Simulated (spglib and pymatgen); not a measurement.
```
CELL_PARAMETERS angstrom
      0.00000     5.15656     5.15656
      5.15656     0.00000     5.15656
      5.15656     5.15656     0.00000
ATOMIC_POSITIONS crystal
  K  0.25000 0.25000 0.25000
  K  0.75000 0.75000 0.75000
  Pd 0.00000 0.00000 0.00000
  Br 0.75901 0.24099 0.24099
  Br 0.24099 0.75901 0.75901
  Br 0.24099 0.75901 0.24099
  Br 0.75901 0.24099 0.75901
  Br 0.24099 0.24099 0.75901
  Br 0.75901 0.75901 0.24099
```

**Question.** Write the same structure as an XYZ file.

**Answer.** 
```xyz
9
Lattice="0.0000 5.1566 5.1566 5.1566 0.0000 5.1566 5.1566 5.1566 0.0000" Properties=species:S:1:pos:R:3 pbc="T T T"
K      2.5783     2.5783     2.5783
K      7.7348     7.7348     7.7348
Pd     0.0000     0.0000     0.0000
Br     2.4854     5.1566     5.1566
Br     7.8278     5.1566     5.1566
Br     5.1566     2.4854     5.1566
Br     5.1566     7.8278     5.1566
Br     5.1566     5.1566     2.4854
Br     5.1566     5.1566     7.8278
```

Structure: Materials Project mp-1205761, relaxed with DFT. Analysis: spglib and pymatgen, 0.01 Å.
